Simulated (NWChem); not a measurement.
```tsv
	SMILES	formula	geometry optimised at
A	[Si](I)N	SiNH2I, singlet	PBE0/def2-SVP
B	NCC#C[SiH3]	C3H7NSi	PBE0/def2-SVP
C	Cl[SiH]1N=CC=N1	C2H3ClN2Si	PBE0/def2-SVP
D	O=C([SiH3])O[SiH3]	CH6O2Si2	B3LYP/6-31G* (spherical d)
```

**Question.** Rank by dipole moment, lowest first, as NWChem gives it at PBE/def2-SVP; def2 core potentials past Kr. Flexible species stand in one conformer each, which need not be the lowest.

**Answer.** B (0.51 D), D (1.21 D), C (1.82 D), A (3.20 D)
